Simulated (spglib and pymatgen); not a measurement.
```yaml
crystal:
  lattice:
    - [-4.14311, 4.14311, 4.14311]
    - [4.14311, -4.14311, 4.14311]
    - [4.14311, 4.14311, -4.14311]
  atoms:
    - { symbol: Be, position: [0.25000, 0.50000, 0.75000] }
    - { symbol: Be, position: [0.50000, 0.25000, 0.75000] }
    - { symbol: Be, position: [0.75000, 0.50000, 0.25000] }
    - { symbol: Be, position: [0.50000, 0.75000, 0.25000] }
    - { symbol: Be, position: [0.75000, 0.25000, 0.50000] }
    - { symbol: Be, position: [0.25000, 0.75000, 0.50000] }
    - { symbol: F, position: [0.28570, 0.69770, 0.69770] }
    - { symbol: F, position: [0.30230, 0.00000, 0.58800] }
    - { symbol: F, position: [0.00000, 0.58800, 0.30230] }
    - { symbol: F, position: [0.41200, 0.71430, 0.41200] }
    - { symbol: F, position: [0.71430, 0.41200, 0.41200] }
    - { symbol: F, position: [0.69770, 0.28570, 0.69770] }
    - { symbol: F, position: [0.00000, 0.30230, 0.58800] }
    - { symbol: F, position: [0.58800, 0.00000, 0.30230] }
    - { symbol: F, position: [0.58800, 0.30230, 0.00000] }
    - { symbol: F, position: [0.41200, 0.41200, 0.71430] }
    - { symbol: F, position: [0.69770, 0.69770, 0.28570] }
    - { symbol: F, position: [0.30230, 0.58800, 0.00000] }
```

Problem. Compute the reciprocal basis b1, b2, b3 (a_i·b_j = 2π δ_ij).

Solution. rows in 1/Å:
```
0.0000  0.7583  0.7583
0.7583  0.0000  0.7583
0.7583  0.7583  0.0000
```

Zone volume 0.8720 Å⁻³.

Problem. Reduce the Γ-centred 4×4×4 Monkhorst–Pack mesh by symmetry and time reversal: how many points are left?

Solution. 8 of 64.

Structure: Materials Project mp-561543, relaxed with DFT. (spglib and pymatgen; tolerance 0.01 Å.)
